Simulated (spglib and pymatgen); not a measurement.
## Cs2CuCl4 in Pnma

Space group Pnma (No. 62); a = 9.840 Å, b = 7.624 Å, c = 12.336 Å, α = β = γ = 90.00°

```
atom  site  symmetry       x       y       z
----  ----  --------  ------  ------  ------
Cs      4c       .m.  0.1344  0.2500  0.1039
Cs      4c       .m.  0.0127  0.2500  0.6731
Cu      4c       .m.  0.2292  0.2500  0.4173
Cl      8d         1  0.2133  0.0150  0.8574
Cl      4c       .m.  0.1515  0.7500  0.0732
Cl      4c       .m.  0.0050  0.2500  0.3788
```

Question: How many optical modes are there at Γ, of which symmetry, and which show in IR and Raman spectra?

Answer: Point group mmm, 28 atoms in the primitive cell, 84 modes. Γ = 13Ag + 8B1g + 13B2g + 8B3g + 8Au + 13B1u + 8B2u + 13B3u. Acoustic: B1u + B2u + B3u. IR active: 12B1u + 7B2u + 12B3u. Raman active: 13Ag + 8B1g + 13B2g + 8B3g. Silent: 8Au. (Labels as in phonopy's character tables, standard setting.)

Question: Can this crystal be polar, piezoelectric or chiral, and how many independent tensor components has it?

Answer: 
- Point group: mmm
- Centre of inversion: yes
- Chiral (Sohncke) group: no
- Spontaneous polarisation: forbidden
- Dielectric tensor: 3 independent; non-zero ε11, ε22, ε33
- Piezoelectric tensor: all zero
- Elastic tensor: 9 independent; non-zero C11, C12, C13, C22, C23, C33, C44, C55, C66

(Cartesian frame: a along x, b in the xy plane; Voigt indices.)

Coordinates from mp-616439 of the Materials Project (computed, not measured). By spglib and pymatgen, symprec 0.01 Å.
